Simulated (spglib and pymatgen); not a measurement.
Input:

```
HfAl5Ni2
1.0
   -1.99008     1.99008     7.19928
    1.99008    -1.99008     7.19928
    1.99008     1.99008    -7.19928
Hf Al Ni
1 5 2
Direct
  0.00000   0.00000   0.00000
  0.64739   0.14739   0.50000
  0.35261   0.85261   0.50000
  0.14739   0.64739   0.50000
  0.85261   0.35261   0.50000
  0.50000   0.50000   0.00000
  0.24008   0.24008   0.00000
  0.75992   0.75992   0.00000
```

Question: Find the space group, the conventional cell and the occupied Wyckoff positions.

Answer: Tetragonal, point group 4/mmm, Pearson symbol tI16; the primitive cell holds 8 atoms. Sites, in one of the equivalent choices of origin:

Space group I4/mmm (No. 139); a = b = 3.980 Å, c = 14.399 Å, α = β = γ = 90.00°

```csv
atom,site,symmetry,x,y,z
Hf,2a,4/mmm,0.0000,0.0000,0.0000
Al,8g,2mm.,0.0000,0.5000,0.1474
Al,2b,4/mmm,0.0000,0.0000,0.5000
Ni,4e,4mm,0.0000,0.0000,0.2401
```

Coordinates from mp-1025457 of the Materials Project (computed, not measured). Analysis: spglib and pymatgen, 0.01 Å.
